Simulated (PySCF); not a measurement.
Gas-phase reaction: 2 GeH₃ + SiH₂ + SiH₄ ⇌ 2 H₃SiGeH₃

Computed with PySCF and rigid-rotor harmonic-oscillator thermochemistry at 1 bar. † marks an energy on the PBE0/def2-TZVP geometry and frequencies. CCSD(T) freezes the core. Open shells (unrestricted): GeH₃ (multiplicity 2); the rest are closed-shell singlets. Ge: all electrons, no relativistic terms. GeH₃: computed as isolated molecules; such fragments, hydroxides, amides, oligomers or adducts are transient or little studied in the gas. CCSD(T) isn't extrapolated to the basis-set limit.

CCSD(T)/def2-TZVPP† gives ΔH°(298 K) = -514 kJ.

**Question.** What do BLYP/def2-TZVP†, CCSD(T)/def2-SVP†, r2SCAN/def2-TZVP† give?

**Answer.** BLYP/def2-TZVP†: -467 kJ; CCSD(T)/def2-SVP†: -482 kJ; r2SCAN/def2-TZVP†: -529 kJ. For scale, ΔH°(298 K) is -514 kJ at this level, -509 kJ at ωB97M-V/def2-TZVP†, and runs from -599 to -403 kJ over the 20 levels computed.
